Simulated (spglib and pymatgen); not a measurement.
# CdPd3 structure problem

CdPd$_{3}$: hexagonal, a = 5.6607 Å, b = 5.6607 Å, c = 4.6204 Å, α = 90.00°, β = 90.00°, γ = 120.00°.

Q: Give the spacings of the planes (332) and (3 3 -2) and the angle between them.

A: d(332) = 0.873 Å, d(3 3 -2) = 0.873 Å, angle between normals 44.4°; both lie in the zone [-1 1 0].

Q: Compute d for (-2 1 1) and (-2 1 3) and their interplanar angle.

A: d(-2 1 1) = 2.414 Å, d(-2 1 3) = 1.353 Å, angle between normals 30.0°; both lie in the zone [120].

Q: Compute d for (130) and (0 3 -2) and their interplanar angle.

A: d(130) = 1.360 Å, d(0 3 -2) = 1.334 Å, angle between normals 37.6°; both lie in the zone [-6 2 3].

The structure is the DFT-relaxed one (GGA, GGA+U or r2SCAN) of Materials Project entry mp-1183675. Worked out with spglib and pymatgen to 0.01 Å.
